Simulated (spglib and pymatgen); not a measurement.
**TiVP in Pnma**

Space group Pnma (No. 62); a = 6.3316 Å, b = 3.3479 Å, c = 7.6334 Å, α = β = γ = 90.00°

```json
[
 {"atom": "Ti", "site": "4c", "symmetry": ".m.", "x": "0.0435", "y": "0.2500", "z": "0.6675"},
 {"atom": "V", "site": "4c", "symmetry": ".m.", "x": "0.1333", "y": "0.2500", "z": "0.0590"},
 {"atom": "P", "site": "4c", "symmetry": ".m.", "x": "0.2538", "y": "0.2500", "z": "0.3599"}
]
```

Question: Do the factor-group analysis of the Γ-point phonons.

Answer: Point group mmm, 12 atoms in the primitive cell, 36 modes. Γ = 6Ag + 3B1g + 6B2g + 3B3g + 3Au + 6B1u + 3B2u + 6B3u. Acoustic: B1u + B2u + B3u. IR active: 5B1u + 2B2u + 5B3u. Raman active: 6Ag + 3B1g + 6B2g + 3B3g. Silent: 3Au. (Labels as in phonopy's character tables, standard setting.)

The structure is the DFT-relaxed one (GGA, GGA+U or r2SCAN) of Materials Project entry mp-1208170. (spglib and pymatgen; tolerance 0.01 Å.)
